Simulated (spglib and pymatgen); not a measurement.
NbTc structure problem

Space group Cmmm (No. 65); a = 3.187 Å, b = 4.597 Å, c = 4.414 Å, α = 90.00°, β = 90.00°, γ = 90.00°

```csv
atom,site,symmetry,x,y,z
Nb,2a,mmm,0.0000,0.0000,0.0000
Tc,2c,mmm,0.0000,0.5000,0.5000
```

Problem. Compute the powder pattern for Cu Kα radiation (λ = 1.54184 Å).

Solution. Simulated powder pattern, Cu Kα, λ = 1.54184 Å (kinematic, ideal powder, no thermal factors, no anomalous dispersion; the 30 strongest lines at most, above 1 %, up to 2θ = 90°):

```json
[
 {"2θ (°)": "39.20", "d (Å)": "2.298", "I/Imax (%)": "27", "hkl": "(020)"},
 {"2θ (°)": "40.03", "d (Å)": "2.252", "I/Imax (%)": "100", "hkl": "(111)"},
 {"2θ (°)": "40.89", "d (Å)": "2.207", "I/Imax (%)": "24", "hkl": "(002)"},
 {"2θ (°)": "57.87", "d (Å)": "1.593", "I/Imax (%)": "8.2", "hkl": "(200)"},
 {"2θ (°)": "57.93", "d (Å)": "1.592", "I/Imax (%)": "16", "hkl": "(022)"},
 {"2θ (°)": "71.60", "d (Å)": "1.318", "I/Imax (%)": "17", "hkl": "(131)"},
 {"2θ (°)": "72.13", "d (Å)": "1.309", "I/Imax (%)": "8.4", "hkl": "(220)"},
 {"2θ (°)": "73.27", "d (Å)": "1.292", "I/Imax (%)": "8.1", "hkl": "(202)"},
 {"2θ (°)": "73.87", "d (Å)": "1.283", "I/Imax (%)": "16", "hkl": "(113)"},
 {"2θ (°)": "84.26", "d (Å)": "1.149", "I/Imax (%)": "2.8", "hkl": "(040)"},
 {"2θ (°)": "86.40", "d (Å)": "1.126", "I/Imax (%)": "11", "hkl": "(222)"},
 {"2θ (°)": "88.62", "d (Å)": "1.104", "I/Imax (%)": "2.6", "hkl": "(004)"}
]
```

The structure is the DFT-relaxed one (GGA, GGA+U or r2SCAN) of Materials Project entry mp-1220323. (spglib and pymatgen; tolerance 0.01 Å.)
